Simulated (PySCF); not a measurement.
C2H2, SMILES [C]=C (connectivity only; charge and spin as stated), neutral, multiplicity 1.

Coordinates come from a PBE0-D3(BJ)/def2-TZVPD optimisation. The isomer is the one that the SMILES or the coordinates give; other isomers of the formula were not compared.

Two levels are set side by side: PBE/def2-TZVPD (PySCF) and M06-2X/def2-TZVPD (PySCF). Same geometry, gas phase. Differences are taken from unrounded values.

```tsv
quantity	M06-2X
orbital gap (eV)	8.30
highest occupied level (eV)	-9.88
lowest empty level (eV)	-1.58
dipole moment (D)	2.42
mean polarisability (bohr³)	24.0
```

**Question.** What does PBE give, and how far is it from M06-2X? (The exact figures need the calculation; the answer reports its results.)

**Answer.** 
```
quantity                       PBE  PBE minus M06-2X
---------------------------  -----  ----------------
orbital gap (eV)              2.97             -5.34
highest occupied level (eV)  -6.96              2.92
lowest empty level (eV)      -4.00             -2.41
dipole moment (D)             2.58              0.16
mean polarisability (bohr³)   24.9               1.0
```

PBE's occupied levels lie high since its potential decays too fast outside the molecule; exact exchange lowers them and widens the gap. Loosely held outer electrons make PBE densities more polarisable. Differences between two approximate levels are no errors against the true value.

Rough cost on one machine, each run with all the roots and properties that it gave: M06-2X against PBE about 4 times.
